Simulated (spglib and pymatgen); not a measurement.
# K₂ZrO₃ in Pnma

Space group Pnma (No. 62); a = 5.884 Å, b = 10.453 Å, c = 6.961 Å, α = 90.00°, β = 90.00°, γ = 90.00°

```json
[
 {"atom": "K", "site": "8d", "symmetry": "1", "x": "0.2343", "y": "0.0857", "z": "0.6138"},
 {"atom": "Zr", "site": "4c", "symmetry": ".m.", "x": "0.2786", "y": "0.2500", "z": "0.1585"},
 {"atom": "O", "site": "8d", "symmetry": "1", "x": "0.0162", "y": "0.1213", "z": "0.2297"},
 {"atom": "O", "site": "4c", "symmetry": ".m.", "x": "0.1571", "y": "0.7500", "z": "0.3897"}
]
```

Task: Generate every atomic position in the conventional cell.

Result: 24 atoms, in fractional coordinates:

```tsv
atom	x	y	z
K	0.2343	0.0857	0.6138
K	0.2343	0.4143	0.6138
K	0.2657	0.5857	0.1138
K	0.2657	0.9143	0.1138
K	0.7343	0.0857	0.8862
K	0.7343	0.4143	0.8862
K	0.7657	0.5857	0.3862
K	0.7657	0.9143	0.3862
Zr	0.2214	0.7500	0.6585
Zr	0.2786	0.2500	0.1585
Zr	0.7214	0.7500	0.8415
Zr	0.7786	0.2500	0.3415
O	0.0162	0.1213	0.2297
O	0.0162	0.3787	0.2297
O	0.4838	0.6213	0.7297
O	0.4838	0.8787	0.7297
O	0.5162	0.1213	0.2703
O	0.5162	0.3787	0.2703
O	0.9838	0.6213	0.7703
O	0.9838	0.8787	0.7703
O	0.1571	0.7500	0.3897
O	0.3429	0.2500	0.8897
O	0.6571	0.7500	0.1103
O	0.8429	0.2500	0.6103
```

The structure is the DFT-relaxed one (GGA, GGA+U or r2SCAN) of Materials Project entry mp-18449. Worked out with spglib and pymatgen to 0.01 Å.
